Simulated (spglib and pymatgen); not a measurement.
This cell was written in a non-standard basis with a shifted origin.

```
CELL_PARAMETERS angstrom
      0.00000     0.00000     7.64252
     -2.74940     4.76209     0.00000
     -5.49879     0.00000     0.00000
ATOMIC_POSITIONS crystal
  Hf 0.39863 0.58967 0.50675
  Hf 0.73196 0.08967 0.00675
  Hf 0.06530 0.58967 0.00675
  Sn 0.06530 0.25719 0.67427
  Sn 0.73196 0.75463 0.67427
  Sn 0.73196 0.42471 0.33923
  Sn 0.39863 0.92215 0.84179
  Sn 0.06530 0.92215 0.33923
  Sn 0.39863 0.25719 0.17171
```

Question: Reduce this cell to its standard setting and name the space group.

Answer: Hexagonal, point group 622, Pearson symbol hP9; the primitive cell holds 9 atoms. Sites, in one of the equivalent choices of origin:

Space group P6₂22 (No. 180); a = b = 5.499 Å, c = 7.643 Å, α = β = 90.00°, γ = 120.00°

| atom | site | symmetry | x | y | z |
|---|---|---|---|---|---|
| Hf | 3c | 222 | 0.5000 | 0.0000 | 0.0000 |
| Sn | 6i | ..2 | 0.1675 | 0.3350 | 0.0000 |

The structure is the DFT-relaxed one (GGA, GGA+U or r2SCAN) of Materials Project entry mp-1079810. By spglib and pymatgen, symprec 0.01 Å.
